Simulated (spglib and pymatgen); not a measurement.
Space group Pmmm (No. 47); a = 3.926 Å, b = 4.897 Å, c = 8.484 Å, α = β = γ = 90.00°

```csv
atom,site,symmetry,x,y,z
La,1e,mmm,0.0000,0.5000,0.0000
Y,1c,mmm,0.0000,0.0000,0.5000
Ni,2r,mm2,0.0000,0.5000,0.3366
Ni,2q,mm2,0.0000,0.0000,0.1704
Ni,1h,mmm,0.5000,0.5000,0.5000
Ni,1b,mmm,0.5000,0.0000,0.0000
Ni,4v,m..,0.5000,0.2466,0.2557
```

**Question.** Do the factor-group analysis of the Γ-point phonons.

**Answer.** Point group mmm, 12 atoms in the primitive cell, 36 modes. Γ = 4Ag + B1g + 3B2g + 4B3g + Au + 8B1u + 8B2u + 7B3u. Acoustic: B1u + B2u + B3u. IR active: 7B1u + 7B2u + 6B3u. Raman active: 4Ag + B1g + 3B2g + 4B3g. Silent: Au. (Labels as in phonopy's character tables, standard setting.)

Coordinates from mp-1222838 of the Materials Project (computed, not measured). By spglib and pymatgen, symprec 0.01 Å.
